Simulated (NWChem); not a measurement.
```tsv
	SMILES	formula	geometry optimised at
A	FC[Si@@H](F)C	C2H6F2Si	PBE0/def2-SVP
B	[SiH2](CF)CF	C2H6F2Si	PBE0/def2-SVP
C	C1(=C)O[SiH2]C1	C3H6OSi	PBE0/def2-SVP
D	C#CCO[SiH3]	C3H6OSi	PBE0/def2-SVP
```

Question: Rank by dipole moment, lowest first, as NWChem gives it at BLYP/def2-TZVP. Flexible species stand in one conformer each, which need not be the lowest.

Answer: D (0.99 D), B (1.36 D), C (2.07 D), A (2.89 D)
